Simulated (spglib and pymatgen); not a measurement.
Space group R-3c, hexagonal axes (No. 167); a = b = 8.485 Å, c = 22.059 Å, α = β = 90.00°, γ = 120.00°

| atom | site | symmetry | x | y | z |
|---|---|---|---|---|---|
| Eu | 12c | 3. | 0.0000 | 0.0000 | 0.0889 |
| Al | 18e | .2 | 0.1965 | 0.1965 | 0.2500 |
| Au | 36f | 1 | 0.0206 | 0.3140 | 0.1824 |

Problem. List the spots of the zero-order Laue zone for the beam along [110].

Solution. one of each Friedel pair, out to 0.55 1/Å (kinematic intensities, thin crystal, no double diffraction; above 0.5 % of the strongest):

```
hkl       g (1/Å)  d (Å)  I (%)
--------  -------  -----  -----
1 -1 -4     0.227  4.411    0.5
006         0.272  3.677    9.2
2 -2 -2     0.287  3.486    4.4
2 -2 4      0.327  3.058     13
3 -3 0      0.408  2.449    100
1 -1 -10    0.473  2.113    4.2
3 -3 6      0.491  2.038     13
3 -3 -6     0.491  2.038     12
0 0 12      0.544  1.838     32
4 -4 2      0.552  1.812    0.7
```

Coordinates from mp-1190659 of the Materials Project (computed, not measured). Worked out with spglib and pymatgen to 0.01 Å.
